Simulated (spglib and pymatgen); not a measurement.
**Si₂Cl₂O₃: a form to analyse**

Space group R-3, hexagonal axes (No. 148); a = b = 12.8659 Å, c = 13.4201 Å, α = β = 90.00°, γ = 120.00°

```tsv
atom	site	symmetry	x	y	z
Si	18f	1	0.1908	0.2054	0.0672
Si	6c	3.	0.0000	0.0000	0.2023
Cl	18f	1	0.0260	0.3600	0.2165
Cl	6c	3.	0.0000	0.0000	0.3527
O	18f	1	0.2389	0.1311	0.0022
O	18f	1	0.1136	0.1249	0.1622
```

Primitive lattice vectors (Å):
```
 6.4330   3.7141   4.4734
-6.4330   3.7141   4.4734
 0.0000  -7.4282   4.4734
```

Q: Compute the reciprocal basis b1, b2, b3 (a_i·b_j = 2π δ_ij).

A: rows in 1/Å:
```
 0.4884   0.2820   0.4682
-0.4884   0.2820   0.4682
 0.0000  -0.5639   0.4682
```

Zone volume 0.3868 Å⁻³.

Q: How many irreducible k-points remain of a Γ-centred 4×4×4 mesh, with time reversal?

A: 14 of 64.

Q: Which high-symmetry points and path would a band plot use?

A: One answer among several that fit: the path of Hinuma et al. (seekpath, lattice type hR2): Γ–L, L–T, T–P_0, P_2–Γ, Γ–F.

```csv
point,k1,k2,k3
Γ,0.0000,0.0000,0.0000
L,0.5000,0.0000,0.0000
T,0.5000,-0.5000,0.5000
P_0,0.4084,-0.5916,0.4084
P_2,0.4084,0.4084,0.4084
F,0.5000,-0.5000,0.0000
```

Coordinates from mp-28959 of the Materials Project (computed, not measured). Analysis: spglib and pymatgen, 0.01 Å.
